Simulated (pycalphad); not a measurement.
All values are pycalphad results on the COST 507 light-alloy database (1999) (1 atm), not direct measurements. These are 1990s assessments: newer ones move some temperatures and phases. Amounts are mole fractions of atoms.

Problem. Give the equilibrium state of Zn-20.73Cu (wt.%) at 350 K.

Solution. HCP_A3, fraction 0.892, with 19.0 Cu wt.%; CUZN_GAMMA, fraction 0.108, with 35.0 Cu wt.%.

Database names, with the compositions (at.%) that they take in these runs: CUZN_GAMMA: Zn 64-68 Cu 32-36. HCP_A3 is hcp. In Cu-Zn the hcp model also describes the ε phase near CuZn₄.
